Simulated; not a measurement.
# The potential step between two gates: 2H-WSeTe bilayer, 2H (AA')

Two oppositely charged gates put a neutral stack in a displacement field D. The voltage between them is D/ε₀ times an electrical distance, shorter than the real one because the stack screens.

**Method.** Plane waves with PAW datasets (the program's set soft_2), PBE-D3(BJ); isolated slab, charged sheets 5 Å from the outer atoms behind model barriers, atoms held. Voltages count from the uncharged case.

```
  run  D/ε₀ (V/nm)  step in an electron's potential, upper less lower gate (eV)
run 1       −1.810                                                       −1.504
run 2        0.000                                                        0.000
run 3        0.905                                                        0.751
run 4        1.810                                                        1.502
run 5        2.714                                                        2.251
run 6        3.619                                                            ?
```

**Question.** What value belongs in the row marked “?”, and how far can the other rows tell?

A least-squares line through the 5 rows shown has slope 0.8301 and intercept −0.0008; no row lies more than 0.001 eV off it. The size of the slope, 0.830 nm, is the electrical distance; the sheets are 2.015 nm apart, and screening reaches beyond the outer atoms. At 3.619 it gives 0.8301 × 3.619 + (−0.0008) = 3.003 eV, beyond the rows fitted. Rounding and scatter of the rows alone allow about ±0.001 eV there.

The run itself gives 3.000 eV: a miss of −0.003 eV, or 0.1 % of the value. Screening stays linear to within 1 % over this range.

**Limits.** The gates are model sheets, not atoms. Spin-orbit coupling is left out, which changes the bands of elements this heavy.

Wall times in the study that this comes from, which may hold more runs than are used here (PBE-D3(BJ), TeWSe, 6 atoms, cutoff 420 eV), all on 4 threads of Intel Xeon Platinum 8375C at 2.90GHz (Ice Lake), shared host:

| run | k-mesh | runs | wall time |
| --- | --- | --- | --- |
| cell relaxation | 12×12×1 | 1 | 2 min |
| SCF, bands and DOS | 24×24×1 | 3 | 77 to 81 s each |
| SCF and bands | 24×24×1 | 3 | 76 to 86 s each |

[Logs are printed without paths, hosts, clocks, repeated set-up lines and the standing remarks that a program may print on its own settings, such as how far it seeks lower states.]
